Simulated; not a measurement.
Input file for the program: U-CCSD(T)/cc-pVTZ on CHF3 (SMILES FC(F)F), a point of a bond scan (R = 0.981 Å).

Input for the program:
```yaml
crystal:
  periodic: [false, false, false]
  atoms:
    - {symbol: F, position_ang: [1.11385345, -0.58534346, -0.10253967]}
    - {symbol: C, position_ang: [0.00642121, 0.02741019, 0.33826931]}
    - {symbol: F, position_ang: [-1.05857462, -0.68586080, -0.05315646]}
    - {symbol: F, position_ang: [-0.06256475, 1.24010295, -0.22812539]}
    - {symbol: H, position_ang: [0.02498344, 0.10664664, 1.31612695]}
basis:
  gaussian:
    orbitals: cc-pVTZ
correlation: {method: ccsd_t, electrons: outside_noble_gas}
scf: {omitted_lower_state_checks: [cluster_reference]}
magnetization: {spin_polarized: true, initial_magnetization: 0}
```

### Question
Predict the final total energy.

### Answer
-337.8433 hartree (reference determinant -336.8982, T1 diagnostic 0.011).

### Question
How many basis functions does it have, and what does it roughly cost on one machine?

### Answer
134 functions; around 40 core-seconds (rough).
